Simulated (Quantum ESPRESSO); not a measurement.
**Rb2LiSbF6: field gradients at the nuclei**

```
CELL_PARAMETERS angstrom
      0.00000     4.37836     4.37836
      4.37836     0.00000     4.37836
      4.37836     4.37836     0.00000
ATOMIC_POSITIONS crystal
  Rb 0.75000 0.75000 0.75000
  Rb 0.25000 0.25000 0.25000
  Li 0.50000 0.50000 0.50000
  Sb 0.00000 0.00000 0.00000
  F  0.74687 0.25313 0.25313
  F  0.25313 0.74687 0.74687
  F  0.25313 0.74687 0.25313
  F  0.74687 0.25313 0.74687
  F  0.25313 0.25313 0.74687
  F  0.74687 0.74687 0.25313
```
The geometry is a computed Materials Project entry, not a measured one. It is Rb2LiSbF6 in Fm-3m; whether this form has been observed was not checked. Stability against distortions was not tested.

Convention: |Vzz| is the largest principal value, η_Q = (Vxx − Vyy)/Vzz, |C_Q| = |eQVzz/h|. Cores are frozen. Against all-electron runs on small test molecules, this scheme's |Vzz| missed by −6 to +4 % (−29 % in KF) on F.

Quadrupole moments taken as inputs (sizes, barn, from the tables of PySCF and pymatgen): ⁸⁵Rb 0.276, ⁷Li 0.0401, ¹²¹Sb 0.543.

What do the calculations give at each independent site (field gradients by a PBE PAW density (pw.x of a modified build of Quantum ESPRESSO, JTH datasets) with the all-electron reconstruction of Petrilli and co-workers, 22.5 Ha, k-mesh 5×5×5 through Γ)?


```csv
site,site symmetry,Vzz (10²¹ V/m²),η_Q,∣C_Q∣ (MHz)
"Rb (atoms 1, 2)",-43m,0,–,0 (⁸⁵Rb)
Li (atom 3),m-3m,0,–,0 (⁷Li)
Sb (atom 4),m-3m,0,–,0 (¹²¹Sb)
"F (atoms 5, 6, 7, 8, 9, 10)",4mm,6.17,0.00,–
```
